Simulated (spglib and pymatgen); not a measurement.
# Li₃Mo₂(PO₄)₃: one structure

Space group R-3, hexagonal axes (No. 148); a = 8.604 Å, b = 8.604 Å, c = 23.228 Å, α = 90.00°, β = 90.00°, γ = 120.00°

```json
[
 {"atom": "Li", "site": "18f", "symmetry": "1", "x": "0.2868", "y": "0.3148", "z": "0.0481"},
 {"atom": "Mo", "site": "6c", "symmetry": "3.", "x": "0.0000", "y": "0.0000", "z": "0.3478"},
 {"atom": "Mo", "site": "6c", "symmetry": "3.", "x": "0.0000", "y": "0.0000", "z": "0.1452"},
 {"atom": "P", "site": "18f", "symmetry": "1", "x": "0.3729", "y": "0.0415", "z": "0.0822"},
 {"atom": "O", "site": "18f", "symmetry": "1", "x": "0.4165", "y": "0.1790", "z": "0.0306"},
 {"atom": "O", "site": "18f", "symmetry": "1", "x": "0.0562", "y": "0.2216", "z": "0.0882"},
 {"atom": "O", "site": "18f", "symmetry": "1", "x": "0.0949", "y": "0.5277", "z": "0.0642"},
 {"atom": "O", "site": "18f", "symmetry": "1", "x": "0.2009", "y": "0.1946", "z": "0.1966"}
]
```

Question: List the spots of the zero-order Laue zone for the beam along [010].

Answer: one of each Friedel pair, out to 0.45 1/Å (kinematic intensities, thin crystal, no double diffraction; above 0.5 % of the strongest):

```json
[
 {"hkl": "003", "g (1/Å)": "0.129", "d (Å)": "7.743", "I (%)": "25"},
 {"hkl": "101", "g (1/Å)": "0.141", "d (Å)": "7.095", "I (%)": "1.4"},
 {"hkl": "1 0 -2", "g (1/Å)": "0.159", "d (Å)": "6.271", "I (%)": "38"},
 {"hkl": "104", "g (1/Å)": "0.218", "d (Å)": "4.580", "I (%)": "87"},
 {"hkl": "006", "g (1/Å)": "0.258", "d (Å)": "3.871", "I (%)": "22"},
 {"hkl": "202", "g (1/Å)": "0.282", "d (Å)": "3.548", "I (%)": "1.8"},
 {"hkl": "2 0 -4", "g (1/Å)": "0.319", "d (Å)": "3.136", "I (%)": "100"},
 {"hkl": "205", "g (1/Å)": "0.344", "d (Å)": "2.906", "I (%)": "2.4"},
 {"hkl": "1 0 -8", "g (1/Å)": "0.370", "d (Å)": "2.705", "I (%)": "1.3"},
 {"hkl": "009", "g (1/Å)": "0.387", "d (Å)": "2.581", "I (%)": "7.3"},
 {"hkl": "300", "g (1/Å)": "0.403", "d (Å)": "2.484", "I (%)": "88"},
 {"hkl": "2 0 -7", "g (1/Å)": "0.404", "d (Å)": "2.478", "I (%)": "10"},
 {"hkl": "303", "g (1/Å)": "0.423", "d (Å)": "2.365", "I (%)": "27"},
 {"hkl": "3 0 -3", "g (1/Å)": "0.423", "d (Å)": "2.365", "I (%)": "31"},
 {"hkl": "208", "g (1/Å)": "0.437", "d (Å)": "2.290", "I (%)": "7.9"},
 {"hkl": "1 0 10", "g (1/Å)": "0.451", "d (Å)": "2.218", "I (%)": "4.2"}
]
```

Coordinates from mp-27003 of the Materials Project (computed, not measured). (spglib and pymatgen; tolerance 0.01 Å.)
